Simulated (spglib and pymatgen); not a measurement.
Space group Pmc2₁ (No. 26); a = 3.5245 Å, b = 6.4341 Å, c = 5.7766 Å, α = 90.00°, β = 90.00°, γ = 90.00°

```json
[
 {"atom": "Fe", "site": "2a", "symmetry": "m..", "x": "0.0000", "y": "0.4135", "z": "0.4732"},
 {"atom": "Fe", "site": "2b", "symmetry": "m..", "x": "0.5000", "y": "0.3169", "z": "0.1465"},
 {"atom": "Fe", "site": "2a", "symmetry": "m..", "x": "0.0000", "y": "0.1832", "z": "0.8530"},
 {"atom": "Ni", "site": "2b", "symmetry": "m..", "x": "0.5000", "y": "0.0834", "z": "0.5275"},
 {"atom": "P", "site": "2b", "symmetry": "m..", "x": "0.5000", "y": "0.6312", "z": "0.2684"},
 {"atom": "P", "site": "2a", "symmetry": "m..", "x": "0.0000", "y": "0.1310", "z": "0.2315"}
]
```

In the conventional cell, repeated periodically, the Ni atom at (0.5000, 0.0834, 0.5275) of the first cell is replaced by Sc; no atom relaxes.

Give the symmetry of the changed crystal and its independent sites.

Monoclinic, point group m (order 2, from 4), Pearson symbol mP12. Geometry alone; nothing is said of energy. Sites in one of the equivalent settings:

Space group Pm (No. 6); a = 5.777 Å, b = 3.524 Å, c = 6.434 Å, α = β = γ = 90.00°

```csv
atom,site,symmetry,x,y,z
Fe,1a,m,0.0268,0.0000,0.4135
Fe,1a,m,0.5268,0.0000,0.5865
Fe,1b,m,0.8535,0.5000,0.6831
Fe,1b,m,0.3535,0.5000,0.3169
Fe,1a,m,0.1470,0.0000,0.8168
Fe,1a,m,0.6469,0.0000,0.1832
Ni,1b,m,0.9725,0.5000,0.0834
Sc,1b,m,0.4725,0.5000,0.9166
P,1b,m,0.7316,0.5000,0.3688
P,1b,m,0.2316,0.5000,0.6312
P,1a,m,0.2685,0.0000,0.1310
P,1a,m,0.7685,0.0000,0.8690
```

Coordinates from mp-1224799 of the Materials Project (computed, not measured). Analysis: spglib and pymatgen, 0.01 Å.
